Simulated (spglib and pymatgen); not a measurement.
Space group C2/c (No. 15); a = 10.566 Å, b = 8.081 Å, c = 9.113 Å, α = 90.00°, β = 116.99°, γ = 90.00°

```csv
atom,site,symmetry,x,y,z
Na,4e,2,0.0000,0.1301,0.7500
Al,4d,-1,0.2500,0.2500,0.5000
B,4e,2,0.0000,0.4663,0.2500
H,4c,-1,0.2500,0.2500,0.0000
H,8f,1,0.0032,0.3170,0.0670
P,8f,1,0.2267,0.0652,0.1811
O,8f,1,0.1646,0.2007,0.0447
O,8f,1,0.0673,0.3632,0.4013
O,8f,1,0.3931,0.0772,0.2573
O,8f,1,0.1810,0.0971,0.3155
O,8f,1,0.1780,0.1086,0.6085
```

Question: Do the factor-group analysis of the Γ-point phonons.

Answer: Point group 2/m, 36 atoms in the primitive cell, 108 modes. Γ = 23Ag + 25Bg + 29Au + 31Bu. Acoustic: Au + 2Bu. IR active: 28Au + 29Bu. Raman active: 23Ag + 25Bg. Silent: none. (Labels as in phonopy's character tables, standard setting.)

The structure is the DFT-relaxed one (GGA, GGA+U or r2SCAN) of Materials Project entry mp-24646. By spglib and pymatgen, symprec 0.01 Å.
